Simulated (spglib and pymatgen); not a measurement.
Simulated powder pattern, Cu Kα, λ = 1.54184 Å (kinematic, ideal powder, no thermal factors, no anomalous dispersion; the 14 strongest lines at most, above 1 %, up to 2θ = 90°):

```tsv
2θ (°)	I/Imax (%)
11.52	9.9
31.37	37
31.92	100
35.06	13
35.31	23
37.97	14
40.93	21
41.15	44
42.45	37
53.72	23
60.60	12
69.52	17
71.06	9.8
76.77	15
```

**Question.** Pick the candidate that matches the pattern.
(A) YbGa5, I4/mmm (No. 139), a = b = 4.3208 Å, c = 26.1125 Å, α = β = γ = 90.00°
(B) YbGa, P4/mmm (No. 123), a = b = 3.6508 Å, c = 3.5314 Å, α = β = γ = 90.00°
(C) YbGa6, P4/nbm, origin choice 1 (No. 125), a = b = 6.0231 Å, c = 7.6787 Å, α = β = γ = 90.00°
(D) YbGa2, P6₃/mmc (No. 194), a = b = 4.4610 Å, c = 7.1810 Å, α = β = 90.00°, γ = 120.00°

**Answer.** C, YbGa6, P4/nbm, origin choice 1 (No. 125), a = b = 6.0231 Å, c = 7.6787 Å, α = β = γ = 90.00°

Other candidates: YbGa5, DFT-relaxed, Materials Project mp-570425; YbGa, DFT-relaxed, Materials Project mp-396; YbGa2, DFT-relaxed, Materials Project mp-2178.

Coordinates from mp-1104639 of the Materials Project (computed, not measured). Worked out with spglib and pymatgen to 0.01 Å.
